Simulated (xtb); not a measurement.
H$_{4}$Si$_{2}$, triplet, at a GFN2-xTB geometry (a higher spin typed on purpose: for a closed-shell molecule this is an excited state). Base run: GFN2-xTB (xtb).

The xtb input:
```
$ xtb mol.xyz --gfn 2 --uhf 2 --json

# file mol.xyz
6

Si    -1.09817874    -0.02163853    -0.29819293
Si     1.09782891     0.02686587     0.29905466
H     -1.94604439     1.00726785     0.30774828
H     -1.78157350    -1.31187922    -0.20219162
H      1.94062976    -1.06485407    -0.18961699
H      1.79188569     1.29628259     0.07199601
```

The base run was repeated with changes; each row names its change, and settings that it needs were set with it.

```
change               ΔE vs base (kcal/mol)  dipole (D)  G_solv (kcal/mol)  SCF cycles
-------------------  ---------------------  ----------  -----------------  ----------
base                                 0.000        0.04                  -          10
etemp = 5000                         -5.23        0.05                  -          10
gbsa = acetonitrile                   2.68        0.04               2.63          10
acc = 1000                           0.001        0.04                  -           5
gbsa = chcl3                         -1.25        0.04              -1.27          10
alpb = hexane                         1.10        0.04               1.07           9
```

ALPB and GBSA are two models with their own fitted parameters for each solvent, which aren't always the measured dielectric constant.
